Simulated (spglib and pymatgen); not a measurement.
**TmCuSi in P6₃/mmc**

Space group P6₃/mmc (No. 194); a = b = 4.085 Å, c = 7.334 Å, α = β = 90.00°, γ = 120.00°

```tsv
atom	site	symmetry	x	y	z
Tm	2a	-3m.	0.0000	0.0000	0.0000
Si	2d	-6m2	0.6667	0.3333	0.2500
Cu	2c	-6m2	0.3333	0.6667	0.2500
```

The cell is strained by -2 % along [010]; perpendicular directions and fractional coordinates are kept.

Problem. What space group results, and how do the sites split?

Solution. Orthorhombic, point group mmm (order 8, from 24), Pearson symbol oS12. Sites in one of the equivalent settings:

Space group Cmcm (No. 63); a = 4.003 Å, b = 7.076 Å, c = 7.334 Å, α = β = γ = 90.00°

```json
[
 {"atom": "Tm", "site": "4a", "symmetry": "2/m..", "x": "0.0000", "y": "0.0000", "z": "0.0000"},
 {"atom": "Si", "site": "4c", "symmetry": "m2m", "x": "0.0000", "y": "0.3333", "z": "0.2500"},
 {"atom": "Cu", "site": "4c", "symmetry": "m2m", "x": "0.0000", "y": "0.6667", "z": "0.2500"}
]
```

Structure: Materials Project mp-8123, relaxed with DFT. Worked out with spglib and pymatgen to 0.01 Å.
